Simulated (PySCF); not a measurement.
Gas-phase reaction: 3 BCl + 2 F = 2 BF + BCl3

Computed with PySCF (xtb for GFN2) and rigid-rotor harmonic-oscillator thermochemistry at 1 bar. 'Table' is the NASA 1993 thermochemical table (part measured, part estimated). After a fit of one offset per element over all species, the range-separated, M06-2X, PBE0/def2-QZVP and CCSD(T)/def2-TZVPP enthalpies, where run, lie to one side of the table for BCl (+35 kJ/mol): a fault of the table's entry, another state or a shared error of the levels is possible; this was not checked at source. † marks an energy on the PBE0/def2-TZVP geometry and frequencies; other levels use their own. CCSD(T) freezes the core. 6-31G* has spherical d functions here. Open shells (unrestricted): F (multiplicity 2, electronic degeneracy 6); the rest are closed-shell singlets. GFN2 has no spin-polarisation term. Spin-orbit splitting is ignored; it lowers the true energy and changes the entropy of F. B3LYP is the form with VWN-RPA correlation. For this reaction the table lies outside the span of B3LYP, CCSD(T), M06-2X, MP2, PBE0, r2SCAN, ωB97M-V, ωB97X-V in their largest bases here; which side is off was not settled. CCSD(T) isn't extrapolated to the basis-set limit; its ΔH°(298 K) is -1262.3 kJ in def2-SVP and -1285.5 kJ in def2-TZVPP. The harmonic model lacks anharmonicity and excited electronic states, which grow with temperature; levels with a mode under 35 cm⁻¹ are left out. The table's entry may be an old estimate for BCl, BF (not checked at source).

ΔH° and ΔS° at 298 K: table -1218 kJ, -266 J/K; B3LYP/6-31G* -1329 kJ, -271 J/K; CCSD(T)/def2-SVP† -1262 kJ, -270 J/K; CCSD(T)/def2-TZVPP† -1285 kJ, -270 J/K; GFN2-xTB -1077 kJ, -260 J/K.

Task: With the heat capacities included, give log10 K at 500, 600, 1400, 1800, 2500 K for each.

Result: 
```csv
T (K),table,B3LYP/6-31G*,CCSD(T)/def2-SVP†,CCSD(T)/def2-TZVPP†,GFN2-xTB
500,113.2,124.6,117.7,120.1,98.9
600,92.0,101.4,95.7,97.7,80.2
1400,31.1,35.1,32.7,33.5,26.5
1800,20.9,24.1,22.2,22.8,17.6
2500,11.0,13.2,11.9,12.4,8.9
```
Ten kJ in ΔG° is worth 1.04 decades in K at 500 K and 0.21 at 2500 K. Holding ΔH° and ΔS° at their 298 K values would give 11.5 (table), 13.6 (B3LYP/6-31G*), 12.3 (CCSD(T)/def2-SVP†) at 2500 K.
